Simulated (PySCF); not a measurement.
Gas-phase reaction: 2 TaCl3NH + N2H2 + Cl2 = 2 TaCl4NH2 + N2

Computed with PySCF and rigid-rotor harmonic-oscillator thermochemistry at 1 bar. † marks an energy on the PBE0/def2-TZVP geometry and frequencies; other levels use their own. MP2 and CCSD(T) freeze the core. All species are closed-shell singlets. B3LYP is the form with VWN-RPA correlation. Ta: scalar-relativistic def2 core potential, no spin-orbit coupling. TaCl3NH, TaCl4NH2: computed as isolated molecules; such fragments, hydroxides, amides, oligomers or adducts are transient or little studied in the gas. MP2 isn't extrapolated to the basis-set limit. CCSD(T) isn't extrapolated to the basis-set limit.

| level | ΔH°(298 K), kJ |
|---|---|
| B3LYP/def2-TZVP† | ? |
| CCSD(T)/def2-SVP† | -626 |
| MP2/def2-SVP† | ? |
| MP2/def2-TZVPP† | -617 |
| PBE/def2-SVP | -605 |

Question: Complete the blanks.

Answer: 
- B3LYP/def2-TZVP†, ΔH°(298 K), kJ: -578
- MP2/def2-SVP†, ΔH°(298 K), kJ: -622
